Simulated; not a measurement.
## What GeH2 (model cell, started as rutile) distorts into

Which phase does GeH2 (model cell, started as rutile) fall into along its unstable mode, and how much energy does it gain?

Program: an electronic-structure code. Level of theory: DFT PBEsol, scalar-relativistic, plane waves, PAW. Results are calculated unless marked as measured.

The structure was built from a prototype and need not be the compound's stable phase.

### 1. Starting point

Symmetry: P4_2/mnm, No. 136, tetragonal system. The conventional cell has a = 4.316 Å, b = 4.316 Å, c = 3.250 Å, α = 90.00°, β = 90.00°, γ = 90.00°. Nearest to Ge lie 2 H at 1.89 Å. Nearest to H lie 1 Ge at 1.89 Å. Farther neighbours are not listed.

Coordinates:

```cif
data_structure
_symmetry_space_group_name_H-M 'P4_2/mnm'
_symmetry_Int_Tables_number 136
_cell_length_a 4.3162
_cell_length_b 4.3162
_cell_length_c 3.2501
_cell_angle_alpha 90.000
_cell_angle_beta 90.000
_cell_angle_gamma 90.000
_cell_volume 60.55
loop_
_atom_site_label
_atom_site_type_symbol
_atom_site_symmetry_multiplicity
_atom_site_Wyckoff_symbol
_atom_site_fract_x
_atom_site_fract_y
_atom_site_fract_z
_atom_site_occupancy
Ge1 Ge 2 a 0.00000 0.00000 0.00000 1
H1 H 4 f 0.30963 0.30963 0.00000 1
```

### 2. Phonons on a q mesh

The cell comes from relaxations at this level that are not shown. Stability and thermal properties need the whole zone. Linear response on a 2×2×2 q mesh gives force constants as far as a supercell of that size would.

input.yaml

```yaml
crystal:
  lattice:
    - [4.3161536403, 0.0, 0.0]
    - [0.0, 4.3161536403, 0.0]
    - [0.0, 0.0, 3.2501309717]
  atoms:
    - { symbol: Ge, position: [0.0, 0.0, 0.0] }
    - { symbol: Ge, position: [0.5, 0.5, 0.5] }
    - { symbol: H, position: [0.3096270202, 0.3096270202, 0.0] }
    - { symbol: H, position: [0.6903729798, 0.6903729798, 0.0] }
    - { symbol: H, position: [0.8096270202, 0.1903729798, 0.5] }
    - { symbol: H, position: [0.1903729798, 0.8096270202, 0.5] }
kpoints:
  mp_grid: { grid: [8, 8, 10] }
hamiltonian:
  xc: pbesol
scf:
  occupations: { method: methfessel_paxton, width: 0.15 }
output:
  eigenvalues: true
phonons:
  method: dfpt
  qmesh: [2, 2, 2]
  temperatures: { t_max: 1000, t_step: 50 }
  qpath:
    path:
      - [[0.0, 0.0, 0.0], [0.0, 0.5, 0.0], [0.5, 0.5, 0.0], [0.0, 0.0, 0.0], [0.0, 0.0, 0.5], [0.0, 0.5, 0.5], [0.5, 0.5, 0.5], [0.0, 0.0, 0.5]]
      - [[0.0, 0.5, 0.0], [0.0, 0.5, 0.5]]
      - [[0.5, 0.5, 0.0], [0.5, 0.5, 0.5]]
    npoints: 10
```

Run with:

```bash
$ dft run input.yaml --threads 8 --pin off --max-ram 14336MiB --backend cpu --events-out ev --progress --plain --runs-dir out
```

Numbers of over 12 decimals in the logs are rounded to 6 here.

Log:

```text
Warning: phonons: the dynamical matrix that this run interpolates holds no multipole term above the dipole-dipole one, and a site of this crystal is no centre of inversion, so its interpolated transverse optical and acoustic branches and sound speeds can stay off near Gamma, and the density of states and the thermodynamics with them. What a run solves at a wave vector of phonons.qpoints, Gamma apart, where the deck admits one, is free of this, and under fd what a larger phonons.supercell samples
Engine: dft, aarch64-unknown-linux-gnu
Pseudopotentials: kind: paw
Pseudopotential: Ge, paw, valence charge 14, recommended cutoff 420 eV (normal), Ge.paw
Pseudopotential: H, paw, valence charge 1, recommended cutoff 420 eV (normal), H.paw
Functional definition: PBEsol
  exchange = pbesol_x
  correlation = pbesol_c
Crystal: 6 atoms, lattice volume = 60.547 Å³
Basis set: ecut = 420 eV, 1171 PW (Γ), exchange–correlation on 60×60×48 points (8 copies of the dense FFT grid, shifted against one another)
Bands: 22, of which v1, the nominal top of the filled ones, is band 16 counted from 1 (15 counted from 0)
Symmetry: 16 space group operations
k-points: 90 of 640
Non-local potential: Ge, projectors of the file, l = 0: 2, l = 1: 2, l = 2: 3, l = 3: 1
Non-local potential: H, projectors of the file, l = 0: 2, l = 1: 1
PAW form: soft (Blöchl's): semilocal exchange-correlation on the pseudo side does not see the compensation charge
PAW frozen core: Ge, regenerated for the run's functional, and the local potential with it (the file was generated under x = pbe(κ = 0.804, μ = 0.219515), c = pbe(β = 0.066725))
PAW one-centre angular grid: Ge, 590 points (default); XC on 64 Gauss nodes
PAW one-centre angular grid: H, 110 points (default); XC on 64 Gauss nodes
Initial density: superposition of atomic densities (neutral atoms: chi_scale 0, normalization atom), corrected by the library's trained network
Initial wavefunctions: pseudopotential atomic-orbital guess
Functional: x = pbesol(κ = 0.804, μ = 0.123457), c = pbesol(β = 0.046)
SCF iter   1: F=—  HF=-8566.751557 eV  |F-HF|=—  |Δ(HF+E_count)|=         —  Δρ=7.97e-3  dr2=2.96e-2  ethr=1.77e-3  ⟨swp⟩=5.1  Hψ=8043  notcnv=0
preconditioner: auto → Kerker (q_TF=auto, 2.453 Å⁻¹)  [metal: Δε(μ)=0.047 eV  Ē_g=21.867 eV  σ=0.150 eV  W_gap=0.26  n_scr=18 (ndim 8)  ℏωp=27.0 eV  f_vac=0.000  D(μ)=1.41/eV (n_scr^D=6)]
SCF iter   2: F=—  HF=-8566.743470 eV  |F-HF|=—  |Δ(HF+E_count)|=   8.09e-3  S|Δr|=    0.00e0  Δρ=4.20e-3  dr2=8.70e-3  ethr=9.24e-5  ⟨swp⟩=1.0  Hψ=2700  notcnv=0
SCF iter   3: F=—  HF=-8566.740679 eV  |F-HF|=—  |Δ(HF+E_count)|=   2.79e-3  S|Δr|=    0.00e0  Δρ=6.81e-4  dr2=1.49e-4  ethr=2.72e-5  ⟨swp⟩=3.0  Hψ=3361  notcnv=0
SCF iter   4: F=—  HF=-8566.740524 eV  |F-HF|=—  |Δ(HF+E_count)|=   1.55e-4  S|Δr|=    0.00e0  Δρ=3.88e-4  dr2=5.42e-5  ethr=4.67e-7  ⟨swp⟩=2.2  Hψ=3143  notcnv=0
SCF iter   5: F=—  HF=-8566.740564 eV  |F-HF|=—  |Δ(HF+E_count)|=   3.99e-5  S|Δr|=    0.00e0  Δρ=1.68e-4  dr2=1.13e-5  ethr=1.70e-7  ⟨swp⟩=2.0  Hψ=3320  notcnv=0
SCF iter   6: F=—  HF=-8566.740555 eV  |F-HF|=—  |Δ(HF+E_count)|=   9.28e-6  S|Δr|=    0.00e0  Δρ=5.09e-5  dr2=1.46e-6  ethr=3.53e-8  ⟨swp⟩=2.0  Hψ=3251  notcnv=0
SCF iter   7: F=—  HF=-8566.740554 eV  |F-HF|=—  |Δ(HF+E_count)|=   6.74e-7  S|Δr|=    0.00e0  Δρ=5.37e-6  dr2=3.10e-8  ethr=4.58e-9  ⟨swp⟩=2.0  Hψ=3320  notcnv=0
SCF iter   8: F=—  HF=-8566.740554 eV  |F-HF|=—  |Δ(HF+E_count)|=   3.86e-9  S|Δr|=    0.00e0  Δρ=2.04e-6  dr2=1.56e-9  ethr=9.69e-11  ⟨swp⟩=2.0  Hψ=3321  notcnv=0
SCF iter   9: F=—  HF=-8566.740554 eV  |F-HF|=—  |Δ(HF+E_count)|=  6.20e-10  S|Δr|=    0.00e0  Δρ=2.65e-7  dr2=3.22e-11  ethr=4.88e-12  ⟨swp⟩=2.0  Hψ=2918  notcnv=0
SCF iter  10: F=-8566.740554 eV  HF=-8566.740554 eV  |F-HF|=1.82e-12  |Δ(HF+E_count)|=  1.27e-11  S|Δr|=    0.00e0  Δρ=2.48e-8  dr2=3.82e-13  ethr=1.00e-12  ⟨swp⟩=7.4  Hψ=8478  notcnv=0
SCF 1 converged in 10 iterations: F = -8566.740554 eV  dr2 = 3.82e-13
  greatest PAW one-centre occupation: 0.998 electrons in one spin orbital (limit 2), on the Ge atom at site 0 (counted from 0), in its partial waves of l = 2
Initial density: read from a saved state, or passed on in memory by an earlier SCF of this step, an earlier step, the calling program or the single point that the run made first
iter 1 solved again at ethr=1.21e-7 eV; its pass at ethr=3.10e-3 eV (dr2=3.86e-5 eV) is discarded
SCF iter   1: F=—  HF=-8566.740554 eV  |F-HF|=—  |Δ(HF+E_count)|=         —  Δρ=3.32e-7  dr2=5.64e-11  ethr=1.21e-7  ⟨swp⟩=2.9  Hψ=12697  notcnv=0
eigensolver tolerance schedule: the retry pair's looser diagonalisation over-reported the residual by 683943.40 of it (diagonalisation noise at an unbounded share of the residual, at the tolerance the schedule requests for it); recorded, not acted on — ethr = c·dr2/N_el stays at c = 1.0e-1
preconditioner: auto → Kerker (q_TF=auto, 2.453 Å⁻¹)  [metal: Δε(μ)=0.062 eV  Ē_g=21.840 eV  σ=0.150 eV  W_gap=0.34  n_scr=18 (ndim 8)  ℏωp=27.0 eV  f_vac=0.000  D(μ)=1.35/eV (n_scr^D=6)]
SCF iter   2: F=—  HF=-8566.740554 eV  |F-HF|=—  |Δ(HF+E_count)|=   1.20e-7  S|Δr|=    0.00e0  Δρ=2.88e-7  dr2=3.19e-11  ethr=1.00e-12  ⟨swp⟩=3.1  Hψ=4679  notcnv=0
SCF iter   3: F=—  HF=-8566.740554 eV  |F-HF|=—  |Δ(HF+E_count)|=  4.91e-11  S|Δr|=    0.00e0  Δρ=1.48e-7  dr2=9.69e-12  ethr=1.00e-12  ⟨swp⟩=1.9  Hψ=4951  notcnv=0
SCF iter   4: F=-8566.740554 eV  HF=-8566.740554 eV  |F-HF|=5.46e-12  |Δ(HF+E_count)|=  1.09e-11  S|Δr|=    0.00e0  Δρ=7.08e-8  dr2=2.67e-12  ethr=1.00e-12  ⟨swp⟩=2.0  Hψ=3777  notcnv=0
SCF 2 converged in 4 iterations: F = -8566.740554 eV  dr2 = 2.67e-12
  greatest PAW one-centre occupation: 0.998 electrons in one spin orbital (limit 2), on the Ge atom at site 1 (counted from 0), in its partial waves of l = 2
phonons: the bands overlap, so this run is a metal and interpolates without the dipole-dipole term. If the crystal is really an insulator or semiconductor, its LO-TO splitting is missing
NSCF: frozen V_eff on 90 k-points
NSCF: frozen V_eff on 204 k-points
DFPT response loops at q = (0, 0, 0) (fractional): preconditioner auto → Kerker (q_TF=auto, 2.453 Å⁻¹) (partly filled bands, converged f_vac=0.000); β = 1.00, the filter's whole step (`scf.mixing.beta` (0.50) is not read by the response loops under this deck's `scf.mixing.preconditioner`; to damp them name `kerker` or `kerker_dos`, under which they read `scf.mixing.beta`, and type it under 1.00, their step now; both keys bind the ground state too); Broyden in place of MSR1
NSCF: frozen V_eff on 408 k-points
DFPT response loops at q = (0, 0, -0.5) (fractional): mixed as the last ones told, above
NSCF: frozen V_eff on 408 k-points
DFPT response loops at q = (0, -0.5, 0) (fractional): mixed as the last ones told, above
NSCF: frozen V_eff on 408 k-points
DFPT response loops at q = (0, -0.5, -0.5) (fractional): mixed as the last ones told, above
NSCF: frozen V_eff on 408 k-points
DFPT response loops at q = (-0.5, -0.5, 0) (fractional): mixed as the last ones told, above
NSCF: frozen V_eff on 408 k-points
DFPT response loops at q = (-0.5, -0.5, -0.5) (fractional): mixed as the last ones told, above
SCF converged after 10 iterations
Stability not checked: this state was not tested for a lower state beside it, because cold or Methfessel-Paxton smearing, or corrected tetrahedra, fill the levels in a way that the test cannot read (fill_not_monotonic; see scf.lower_state_search)
Free energy (F): -8566.740554 eV
Harris-Foulkes:  -8566.740554 eV  (|F-HF|=1.82e-12)
Internal energy: -8566.739779 eV  (E = F + TS)
E sigma→0 (E₀):  -8566.740360 eV
Entropy (-TS):   -0.000775 eV (-0.129 meV/atom)
Fermi energy:    7.140968 eV
--- Per-component energies (eV) ---
  E_band       = -346.082914
  E_kinetic    = 271.396179
  E_local      = -4920.341938  (includes V_loc(G=0)·N_el)
  E_nonlocal   = 838.221638
  E_hartree    = 2125.827608
  E_xc         = -184.217509
  E_vxc        = -173.844619  (∫ρ·V_xc dr)
  E_paw        = -3951.527377  (= ΣΔE_a)
  E_vpaw       = -613.166150  (= ΣTr[D̂ρ^β])
  E_aug_tail   = -0.003212  (compensation charges beyond the density's cutoff)
  E_ewald      = -2747.931040
  E_core_change = 1.835872  (= ΣΔE_core)
  E_smearing   = -0.000775  (= −TS)
  E_closure    = 0.000000  (closes the sum)
  Σ components = -8566.740554   (vs F -8566.740554, Δ=0.00e0)
--- Band table (eV; the first three rows and the last of 90) ---
  k-point 0: bands = [... 12 lower, 1.0863, 1.0863, 5.4195, 8.5799, 9.0323, 9.8880, 9.8880, 12.3198, ... 2 higher]
  k-point 1: bands = [... 12 lower, 1.2048, 1.2048, 4.4086, 9.1704, 9.2129, 9.9352, 9.9352, 10.6166, ... 2 higher]
  k-point 2: bands = [... 12 lower, 1.5470, 1.5470, 2.6241, 8.4250, 9.5849, 9.8609, 9.8609, 10.1129, ... 2 higher]
  k-point 89: bands = [... 12 lower, 1.2300, 1.2300, 1.7669, 1.7669, 5.5296, 5.5296, 13.9744, 13.9744, ... 2 higher]
--- Phonons (Γ-DFPT): 4 representative perturbations + reference (Σ response iterations 15) ---
  ASR residual: 1.188e-5 → 0.000e0 eV/Å²; symmetrization residual: 2.792e-7 eV/Å²
  ASR residual per site (eV/Å²): 1.19e-5 1.19e-5 3.40e-6 3.40e-6 3.40e-6 3.40e-6
  Γ frequencies (cm⁻¹): -553.27 -395.54 0.00 0.00 0.00 95.89 175.40 175.40 296.63 355.77 355.77 558.85 558.85 607.97 607.97 722.24 881.82 1121.42
--- Phonons (arbitrary-q DFPT): 6 irreducible q on the 2×2×2 mesh ---
  q = [0.0000, 0.0000, 0.0000] (star 1, of the zone-centre solve; hermiticity 1.15e-7, symmetrization 3.24e-12): -553.27 -395.54 -0.00 -0.00 0.00 95.89 175.40 175.40 296.63 355.77 355.77 558.85 558.85 607.97 607.97 722.24 881.82 1121.42
  q = [0.0000, 0.0000, -0.5000] (star 1, 4 solved perturbations in 660 linear systems a pass and spin channel, the states on 204 of 640 k-point pairs; hermiticity 5.77e-8, symmetrization 1.09e-12): -828.53 -828.53 80.52 80.52 108.16 108.16 173.81 173.81 308.02 308.02 365.11 365.11 527.94 527.94 673.22 673.22 979.75 979.75
  q = [0.0000, -0.5000, 0.0000] (star 2, 6 solved perturbations on 204 of 640 k-point pairs; hermiticity 1.29e-7, symmetrization 5.29e-13): -329.54 -329.54 41.99 41.99 99.83 99.83 106.50 106.50 394.93 394.93 531.85 531.85 616.22 616.22 672.61 672.61 944.91 944.91
  q = [0.0000, -0.5000, -0.5000] (star 2, 6 solved perturbations on 204 of 640 k-point pairs; hermiticity 3.90e-8, symmetrization 7.09e-14): -675.59 -675.59 10.90 10.90 93.24 93.24 179.52 179.52 374.44 374.44 483.49 483.49 555.00 555.00 729.10 729.10 1009.57 1009.57
  q = [-0.5000, -0.5000, 0.0000] (star 1, 4 solved perturbations in 660 linear systems a pass and spin channel, the states on 204 of 640 k-point pairs; hermiticity 4.12e-8, symmetrization 1.21e-12): -450.78 -450.78 -136.08 -136.08 53.97 53.97 62.18 62.18 190.35 190.35 490.07 490.07 553.72 553.72 574.70 574.70 980.04 980.04
  q = [-0.5000, -0.5000, -0.5000] (star 1, 4 solved perturbations in 660 linear systems a pass and spin channel, the states on 204 of 640 k-point pairs; hermiticity 3.36e-8, symmetrization 8.91e-13): -785.88 -785.88 68.41 68.41 114.43 114.43 175.21 175.21 351.14 351.14 493.57 493.57 574.14 574.14 607.81 607.81 965.70 965.70
  sum rule: each row above includes the acoustic sum rule's correction from the zone centre's row sums; it moved no ω² by more than (0.98 cm⁻¹)²
  mesh force constants: q→R imaginary residual 2.86e-17; ASR residual 1.188e-5 → 0.000e0 eV/Å²; symmetrization residual 2.220e-15 eV/Å²
  interpolated dispersion: 93 rows × 18 modes
  density of states and harmonic sums: on the 14×14×20 q-mesh, interpolated from the force constants of a 2×2×2 supercell (no non-analytic term)
  largest difference from the sums on the solved wave vectors: F 5.10e-2 eV, S 5.99e-5 and C_V 3.73e-5 eV/K
  zero-point energy: 0.396150 eV/cell   skipped modes (ω ≤ 0): 998, of them read as no rigid motion or as one in doubt: 995 (2.485e0 modes/cell left out, lowest -828.53 cm⁻¹)   left out of the sums: 1.38e-1 of the cell's modes: C_V's classical limit lies that fraction below 3 k_B per atom; for a crystal, a wire or a layer, F and S can be off by more, and a phonons.interpolated_qmesh denser along its periods is the remedy for the sampling
```

Wall time 88 s (8 threads of Arm Neoverse V2, shared host); peak memory 1 GiB.

Reading the cycles: dr2 is the Hartree energy of the density residual (eV), the measure of convergence; HF is the Harris–Foulkes estimate of the energy, which meets the free energy F at convergence.

Numbers from this step:

* volume per atom: 10.09 Å³
* gap on the k-mesh: 0 eV
* sum-rule residual before enforcement: 1.19e-5 eV/Å²
* lowest frequency on the path: -828.5 cm⁻¹
* point group: 4/mmm
* highest frequency on the path or at a solved wavevector: 1121 cm⁻¹
* highest optical mode at the zone centre (no LO-TO term): 1121 cm⁻¹
* lowest optical zone-centre mode: -553.3 cm⁻¹
* lowest mode on the q mesh (acoustic modes at Γ apart): -828.5 cm⁻¹

Frequencies (cm⁻¹) solved at each irreducible wavevector; negative means imaginary. Frequencies by wavevector, by row:

| q in reciprocal lattice units | star | mode 1 | mode 2 | mode 3 | mode 4 | mode 16 | mode 17 | mode 18 |
| --- | --- | --- | --- | --- | --- | --- | --- | --- |
| 0 0 0 | 1 | -553.3 | -395.5 | 0 | 0 | 722.2 | 881.8 | 1121 |
| 0 0 -0.5 | 1 | -828.5 | -828.5 | 80.5 | 80.5 | 673.2 | 979.8 | 979.8 |
| 0 -0.5 0 | 2 | -329.5 | -329.5 | 42 | 42 | 672.6 | 944.9 | 944.9 |
| 0 -0.5 -0.5 | 2 | -675.6 | -675.6 | 10.9 | 10.9 | 729.1 | 1010 | 1010 |
| -0.5 -0.5 0 | 1 | -450.8 | -450.8 | -136.1 | -136.1 | 574.7 | 980 | 980 |
| -0.5 -0.5 -0.5 | 1 | -785.9 | -785.9 | 68.4 | 68.4 | 607.8 | 965.7 | 965.7 |

Interpolated from a 2×2×2 q mesh, rough between the solved points. The phonon branches at the labelled points (cm⁻¹):

| point | branch 1 | branch 2 | branch 3 | branch 4 | branch 15 | branch 16 | branch 17 | branch 18 |
| --- | --- | --- | --- | --- | --- | --- | --- | --- |
| Γ | -553 | -396 | 0 | 0 | 608 | 722 | 882 | 1121 |
| halfway | -472 | -347 | -16 | 29 | 615 | 703 | 831 | 1088 |
| X | -330 | -330 | 42 | 42 | 673 | 673 | 945 | 945 |
| halfway | -395 | -395 | 53 | 53 | 614 | 614 | 967 | 967 |
| M | -451 | -451 | -136 | -136 | 575 | 575 | 980 | 980 |
| halfway | -454 | -347 | 11 | 24 | 637 | 665 | 820 | 1070 |
| Γ | -553 | -396 | 0 | 0 | 608 | 722 | 882 | 1121 |
| halfway | -400 | -400 | -318 | -128 | 575 | 667 | 904 | 1073 |
| Z | -828 | -828 | 80 | 80 | 673 | 673 | 980 | 980 |
| halfway | -756 | -756 | 84 | 84 | 699 | 699 | 996 | 996 |
| R | -676 | -676 | 11 | 11 | 729 | 729 | 1010 | 1010 |
| halfway | -733 | -733 | 78 | 78 | 670 | 670 | 989 | 989 |
| A | -786 | -786 | 68 | 68 | 608 | 608 | 966 | 966 |
| halfway | -764 | -721 | 40 | 80 | 678 | 688 | 988 | 998 |
| Z | -828 | -828 | 80 | 80 | 673 | 673 | 980 | 980 |
| jump to X | -330 | -330 | 42 | 42 | 673 | 673 | 945 | 945 |
| halfway | -226 | -226 | -29 | -29 | 686 | 686 | 974 | 974 |
| R | -676 | -676 | 11 | 11 | 729 | 729 | 1010 | 1010 |
| jump to M | -451 | -451 | -136 | -136 | 575 | 575 | 980 | 980 |
| halfway | -400 | -400 | -187 | -187 | 566 | 566 | 967 | 967 |
| A | -786 | -786 | 68 | 68 | 608 | 608 | 966 | 966 |

Symmetry leaves 6 wavevectors to solve. The lowest mode among them, the acoustic zeros apart, lies at q = (0, 0, -0.5) and is imaginary, 828.5i cm⁻¹, so the energy falls along it.

### 3. The mode frozen in, largest atomic shift 0 Å

The mode followed lies at q = (-0.5, -0.5, -0.5) with frequency 785.9i cm⁻¹ and is 2-fold degenerate, one of the unstable modes though not the softest. At small amplitude the distorted cell has space group no. 122 by a symmetry search on the positions. The undistorted cell that holds it gives the zero of energy on the same k mesh.

System of this step: GeH2 (model cell, started as rutile). The structure is tetragonal, space group P4_2/mnm (No. 136). Conventional cell: a = 4.316 Å, b = 4.316 Å, c = 3.250 Å, α = 90.00°, β = 90.00°, γ = 90.00°. Nearest to Ge lie 2 H at 1.89 Å. H has 1 Ge at 1.89 Å nearest. Farther neighbours are not listed.

input.yaml

```yaml
crystal:
  lattice:
    - [4.3161536403, 0.0, 3.2501309717]
    - [4.3161536403, 0.0, -3.2501309717]
    - [0.0, 4.3161536403, 3.2501309717]
  atoms:
    - { symbol: Ge, position: [0.0, 0.0, 0.0] }
    - { symbol: Ge, position: [0.5, 0.5, 0.0] }
    - { symbol: Ge, position: [0.25, 0.25, 0.5] }
    - { symbol: Ge, position: [0.75, 0.75, 0.5] }
    - { symbol: H, position: [0.0, 0.3096270202, 0.3096270202] }
    - { symbol: H, position: [0.5, 0.8096270202, 0.3096270202] }
    - { symbol: H, position: [0.0, 0.6903729798, 0.6903729798] }
    - { symbol: H, position: [0.5, 0.1903729798, 0.6903729798] }
    - { symbol: H, position: [0.5596270202, 0.25, 0.1903729798] }
    - { symbol: H, position: [0.0596270202, 0.75, 0.1903729798] }
    - { symbol: H, position: [0.9403729798, 0.25, 0.8096270202] }
    - { symbol: H, position: [0.4403729798, 0.75, 0.8096270202] }
kpoints:
  mp_grid: { grid: [8, 8, 8] }
hamiltonian:
  xc: pbesol
scf:
  occupations: { method: methfessel_paxton, width: 0.15 }
output:
  forces: true
  stress: true
  eigenvalues: true
```

Log:

```text
[...]
Crystal: 12 atoms, lattice volume = 121.095 Å³
Basis set: ecut = 420 eV, 2323 PW (Γ), exchange–correlation on 80×80×80 points (8 copies of the dense FFT grid, shifted against one another)
Bands: 44, of which v1, the nominal top of the filled ones, is band 32 counted from 1 (31 counted from 0)
Symmetry: 32 space group operations
[...]
k-points: 59 of 512
[...]
k-point 0: bands = [... 28 lower, 1.7693, 1.7693, 5.4231, 5.5293, 5.5293, 8.5848, 9.0314, 9.8899, ... 8 higher]
  k-point 1: bands = [... 28 lower, 2.5985, 2.5985, 5.2055, 5.7573, 5.7573, 8.6880, 9.1602, 9.3492, ... 8 higher]
  k-point 2: bands = [... 28 lower, 3.8301, 3.8301, 4.6870, 6.3698, 6.3698, 7.8389, 8.9924, 9.8035, ... 8 higher]
  k-point 58: bands = [... 28 lower, 3.0895, 3.0895, 7.5194, 7.5194, 9.3845, 9.3845, 10.4798, 10.4798, ... 8 higher]
[key lines of the parts left out:]
SCF converged after 8 iterations
Free energy (F): -17133.496324 eV
Fermi energy:    7.162601 eV
P = ⅓ Tr σ = 0.1117 GPa (1.117 kbar)
```

It took 2.1 s on 8 threads; peak memory 0.68 GiB.

Numbers from this step:

```
pressure                         : 0.1117 GPa
energy from the undistorted cell : 0 meV/atom
```

The run ends at a pressure of 0.11 GPa, with forces up to 0.015 eV/Å.

(Continued in part 2 of 2.)

[Logs are printed without paths, hosts, clocks, repeated set-up lines and the standing remarks that a program may print on its own settings, such as how far it seeks lower states.]

[Hosts, paths, dates, database ids (printed as entryN), source tags and the programs' standing remarks are cut or masked in the printed files.]
